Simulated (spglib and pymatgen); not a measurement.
```cif
data_Ho3Pd3Tl3
_chemical_formula_sum 'Ho3 Tl3 Pd3'
_space_group_name_H-M_alt 'P-62m'
_space_group_IT_number 189
_space_group_name_Hall 'P -6 -2'
_cell_length_a 7.77473
_cell_length_b 7.77473
_cell_length_c 3.75461
_cell_angle_alpha 90.000
_cell_angle_beta 90.000
_cell_angle_gamma 120.000
loop_
_atom_site_label
_atom_site_type_symbol
_atom_site_symmetry_multiplicity
_atom_site_Wyckoff_symbol
_atom_site_fract_x
_atom_site_fract_y
_atom_site_fract_z
_atom_site_occupancy
Ho1 Ho 3 g 0.40206 0.40206 0.50000 1
Tl1 Tl 3 f 0.00000 0.26847 0.00000 1
Pd1 Pd 2 c 0.33333 0.66667 0.00000 1
Pd2 Pd 1 b 0.00000 0.00000 0.50000 1
```

Q: Do the factor-group analysis of the Γ-point phonons.

A: Point group -6m2, 9 atoms in the primitive cell, 27 modes. Γ = 2A1' + 2A2' + 7E' + A1'' + 4A2'' + 2E''. Acoustic: E' + A2''. IR active: 6E' + 3A2''. Raman active: 2A1' + 6E' + 2E''. Silent: 2A2' + A1''. (Labels as in phonopy's character tables, standard setting.)

Structure: Materials Project mp-30732, relaxed with DFT. Analysis: spglib and pymatgen, 0.01 Å.
